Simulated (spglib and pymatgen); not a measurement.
Simulated powder pattern, Cu Kα1, λ = 1.54056 Å (kinematic, ideal powder, no thermal factors, no anomalous dispersion; the 14 strongest lines at most, above 1 %, up to 2θ = 90°):

```tsv
2θ (°)	I/Imax (%)
15.18	33
27.15	20
35.46	61
35.64	73
38.27	28
38.54	100
39.04	50
39.34	19
39.57	99
41.55	19
43.41	20
45.02	29
45.65	84
52.06	22
```

Q: Which structure gives this pattern?
A. La2ScSi2, P4/mbm (No. 127), a = b = 7.4770 Å, c = 4.5714 Å, α = β = γ = 90.00°
B. ErSiNi3, I4mm (No. 107), a = b = 3.7838 Å, c = 10.0818 Å, α = β = γ = 90.00°
C. Sc3(Si2Ni)2, Pnma (No. 62), a = 11.6600 Å, b = 3.9710 Å, c = 11.9100 Å, α = β = γ = 90.00°
D. Hf3ScSi4, Pm (No. 6), a = 5.2609 Å, b = 3.7242 Å, c = 6.9894 Å, α = γ = 90.00°, β = 90.35°

A: C, Sc3(Si2Ni)2, Pnma (No. 62), a = 11.6600 Å, b = 3.9710 Å, c = 11.9100 Å, α = β = γ = 90.00°

Other candidates: La2ScSi2, DFT-relaxed, Materials Project mp-1205647; Hf3ScSi4, DFT-relaxed, Materials Project mp-1224346; ErSiNi3, DFT-relaxed, Materials Project mp-1225459.

Coordinates from mp-542486 of the Materials Project (computed, not measured). (spglib and pymatgen; tolerance 0.01 Å.)
